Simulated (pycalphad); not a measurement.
Source of the numbers: pycalphad with the COST 507 light-alloy database (1999); pressure 1 atm. The data set is of 1999 and partly superseded. Amounts are mole fractions of atoms.

### Question
Give the equilibrium state of Cu-96Y (at.%) at 800 K.

### Answer
hcp, fraction 0.920, with >99.99 Y at.%; CUY, fraction 0.080, with 50.0 Y at.%.

### Question
Give the equilibrium state of Cu-96Y (at.%) at 1400 K.

### Answer
```
T = 1400.00 K, P = 101325 Pa, N = 1 mol of atoms
G = -93631 J/mol, H = 33276 J/mol, S = 90.65 J/(mol K)  (SER reference)
chemical potentials (J/mol): Cu -123337, Y -92393
phase             fraction      x(Cu)       x(Y)
HCP_A3              0.8550   9.22e-07     1.0000
LIQUID              0.1450     0.2759     0.7241
```

Database names, with the compositions (at.%) that they take in these runs: CUY: Cu 50 Y 50. HCP_A3 is hcp.
